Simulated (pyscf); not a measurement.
Elementary routes open to H₂N–SiH(NH₂)–I + H₂S in the gas phase (singlet surface):
A. H₂N–Si(NH₂)(SH)–I + hydrogen (H₂) (H–Si, H–S broken; S–Si, H–H formed)
B. H₂N–SiH(NH₂)–SH + HI (I–Si, H–S broken; S–Si, H–I formed)

Optimised with ωB97X-D3(BJ)/def2-SVP in PySCF.

Problem. Rank the routes by free-energy barrier at 600 K, lowest first, for ωB97M-D3(BJ)/def2-TZVP energies (ideal gas, 1 atm, RRHO with modes under 100 cm⁻¹ raised to 100, one conformer, R ln 2 for chiral ones without a mode under 150 cm⁻¹).

Solution. B (44.3 kcal/mol), A (67.9 kcal/mol)

Route B is the fastest of these, ahead of the next by 23.6 kcal/mol. The most stable products are those of A (ΔG = -6.6 kcal/mol), whose barrier is 23.6 kcal/mol higher: the kinetic and the thermodynamic product differ. At 1200 K B is still the fastest. B: On the product side the descent ends in a complex, 4.1 kcal/mol under the separated species and 13.9 kcal/mol under the saddle at ωB97X-D3(BJ)/def2-TZVP. Only these routes are compared; each barrier is that of the saddle found, and lower ones may exist. Elements past Kr carry the def2 core potentials, without spin-orbit coupling.
